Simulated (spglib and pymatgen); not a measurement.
A powder of TiAu4 is tetragonal.

Simulated powder pattern, Cu Kα, λ = 1.54184 Å (kinematic, ideal powder, no thermal factors, no anomalous dispersion; the 18 strongest lines at most, above 1 %, up to 2θ = 90°):

```json
[
 {"2θ (°)": "19.16", "I/Imax (%)": "5.1"},
 {"2θ (°)": "26.28", "I/Imax (%)": "9.1"},
 {"2θ (°)": "27.23", "I/Imax (%)": "6.1"},
 {"2θ (°)": "38.21", "I/Imax (%)": "100"},
 {"2θ (°)": "38.89", "I/Imax (%)": "1.0"},
 {"2θ (°)": "43.70", "I/Imax (%)": "35"},
 {"2θ (°)": "45.78", "I/Imax (%)": "15"},
 {"2θ (°)": "54.09", "I/Imax (%)": "2.0"},
 {"2θ (°)": "55.66", "I/Imax (%)": "3.1"},
 {"2θ (°)": "63.04", "I/Imax (%)": "2.6"},
 {"2θ (°)": "63.52", "I/Imax (%)": "11"},
 {"2θ (°)": "65.15", "I/Imax (%)": "22"},
 {"2θ (°)": "76.61", "I/Imax (%)": "26"},
 {"2θ (°)": "79.60", "I/Imax (%)": "12"},
 {"2θ (°)": "81.77", "I/Imax (%)": "11"},
 {"2θ (°)": "83.06", "I/Imax (%)": "1.3"}
]
```

Question: What lattice and cell parameters give these lines?

Answer: Centring I, a = b = 6.550 Å, c = 3.964 Å, α = β = γ = 90.00°. Lines: 19.16° (110), 26.28° (101), 27.23° (200), 38.21° (211)+(121), 38.89° (220), 43.70° (130)+(310), 45.78° (002), 54.09° (202), 55.66° (231)+(321), 63.04° (411)+(141), 63.52° (420)+(240), 65.15° (132)+(312), 76.61° (341)+(501), 79.60° (213)+(123), 81.77° (422)+(242), 83.06° (521)+(251). The structure behind the pattern has space group I4/m (No. 87); the lines alone need not fix it.

The structure is the DFT-relaxed one (GGA, GGA+U or r2SCAN) of Materials Project entry mp-12635. By spglib and pymatgen, symprec 0.01 Å.
